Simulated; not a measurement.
One thermal frame of Ti (hcp), cell Ti48, with the crystal as the starting point [in the run: it stayed crystalline; mean temperature 297 K (target 300 K); density 4.53 g/cm³], 300 K, computed (plane waves, PAW) at several levels on the same positions and k-sampling (one point, (1/4, 1/4, 1/4)); no spin polarisation or spin-orbit coupling.

The frame comes from MD with PBE. The base level is PBE (cutoff 420 eV), whose static pressure on this k-sampling is -0.3 GPa. On the run's last frame a denser k-mesh moved the forces by 0.029 eV/Å rms, the static pressure by 0.03 GPa and the free energy by -1 meV/atom, which is about how far such values are converged. That check is the base level's. Differences between levels on one k-sampling err less than the absolute values. Cutoffs of the other levels: 500 eV for r2SCAN, the files' default (420 eV for most) otherwise. Volume per atom 17.56 Å³.

```json
[
 {"level": "PBE", "static pressure less the base's (GPa)": "0", "rms force change from the base (eV/Å)": "0", "cost": "(base)"},
 {"level": "r2SCAN", "static pressure less the base's (GPa)": "___", "rms force change from the base (eV/Å)": "___", "cost": "very roughly 2.0 core-minutes"},
 {"level": "PBEsol", "static pressure less the base's (GPa)": "___", "rms force change from the base (eV/Å)": "___", "cost": "about 30 core-seconds (a rough figure)"},
 {"level": "LDA", "static pressure less the base's (GPa)": "___", "rms force change from the base (eV/Å)": "___", "cost": "around 30 core-seconds (rough)"}
]
```

### Question
Complete the blanks.

### Answer

- r2SCAN, static pressure less the base's (GPa): -0.6
- r2SCAN, rms force change from the base (eV/Å): 0.04
- PBEsol, static pressure less the base's (GPa): -4.3
- PBEsol, rms force change from the base (eV/Å): 0.03
- LDA, static pressure less the base's (GPa): -8.4
- LDA, rms force change from the base (eV/Å): 0.07

The program is an electronic-structure code.
